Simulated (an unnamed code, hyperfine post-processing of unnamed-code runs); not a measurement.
# LiCrP3O9: isotropic lines and sites in a paramagnetic 7Li spectrum

Calculated values: DFT, PBEsol+U, plane-wave PAW, default files (PAW set soft_2), collinear spin, scalar-relativistic (unnamed code), contact and point-dipole shifts scaled to 320 K with Θ = 0 K (a pure Curie law); spin-only moments, above the ordering temperature.

```cif
data_structure
_symmetry_space_group_name_H-M 'P 1'
_symmetry_Int_Tables_number 1
_cell_length_a 6.6153
_cell_length_b 6.6153
_cell_length_c 9.8358
_cell_angle_alpha 92.855
_cell_angle_beta 92.855
_cell_angle_gamma 58.225
_cell_volume 365.32
loop_
_atom_site_label
_atom_site_type_symbol
_atom_site_fract_x
_atom_site_fract_y
_atom_site_fract_z
_atom_site_occupancy
Cr1 Cr 0.66265 0.67020 0.99914 1
Cr2 Cr 0.67020 0.66265 0.49914 1
P3 P 0.73394 0.99913 0.24967 1
P4 P 0.77132 0.25381 0.75393 1
P5 P 0.94869 0.29100 0.24031 1
P6 P 0.25381 0.77132 0.25393 1
P7 P 0.99913 0.73394 0.74967 1
P8 P 0.29100 0.94869 0.74031 1
O9 O 0.64282 0.32666 0.61910 1
O10 O 0.66830 0.41632 0.87516 1
O11 O 0.80768 0.00419 0.79454 1
O12 O 0.92825 0.65907 0.61907 1
O13 O 0.22457 0.75029 0.71217 1
O14 O 0.40531 0.92725 0.87822 1
O15 O 0.41632 0.66830 0.37516 1
O16 O 0.65907 0.92825 0.11907 1
O17 O 0.19143 0.03955 0.23646 1
O18 O 0.75029 0.22457 0.21217 1
O19 O 0.00419 0.80768 0.29454 1
O20 O 0.03955 0.19143 0.73646 1
O21 O 0.92725 0.40531 0.37822 1
O22 O 0.04952 0.58853 0.87160 1
O23 O 0.58853 0.04952 0.37160 1
O24 O 0.42262 0.94818 0.61861 1
O25 O 0.32666 0.64282 0.11910 1
O26 O 0.94818 0.42262 0.11861 1
Li27 Li 0.21397 0.45476 0.03200 1
Li28 Li 0.45476 0.21397 0.53200 1
```

7Li MAS at 4.7 T (77.8 MHz), 62.5 kHz, 320 K; contact and dipolar shift alone, no orbital or quadrupolar part; lines under 1.5 % of the strongest are left out. NMR lines, with heights relative to the strongest:

| position (ppm) | intensity |
| --- | --- |
| -729.6 | 13 |
| 73.9 | 100 |
| 877.5 | 10 |
| 1681.1 | 2.7 |

Q: Find the isotropic shifts among the lines and assign them to the Li sites.

Sidebands are spaced by 804 ppm (the spinning rate over the resonance of 77.8 MHz). An isotropic line need not be the tallest: it is the area-weighted centre of its own family of sidebands, and the one that stays put when the rate is changed. Isotropic shifts: 74 ppm for atom 27 and the 1 atom equivalent to it (2 Cr through links of 86° (1), 97° (1) and 118° (1)), reduced anisotropy 995 ppm.

Wall times in the study that this comes from, which may hold more runs than are used here (unnamed code, LiCrP3O9, 28 atoms), all on 8 threads of Arm Neoverse V2, shared host:

| run | level | k-mesh | cutoff | runs | wall time |
| --- | --- | --- | --- | --- | --- |
| relaxation of atoms and fields at the nuclei | PBEsol+U, spin-polarised | 4×4×2 | 420 eV | 1 | 2.1 min |
| SCF and fields at the nuclei | PBEsol+U, spin-polarised | 4×4×3 | 420 eV | 2 | 37 to 41 s each |
| SCF and fields at the nuclei | r2SCAN, spin-polarised | 4×4×3 | 500 eV | 1 | 60 s |
| SCF and fields at the nuclei | PBEsol, spin-polarised | 4×4×3 | 420 eV | 1 | 25 s |
| SCF and fields at the nuclei (altered settings) | PBEsol+U, spin-polarised | 4×4×3 | 420 eV | 1 | 31 s |

[Logs are printed without paths, hosts, clocks, repeated set-up lines and the standing remarks that a program may print on its own settings, such as how far it seeks lower states.]

[Hosts, paths, dates, database ids (printed as entryN), source tags and the programs' standing remarks are cut or masked in the printed files.]
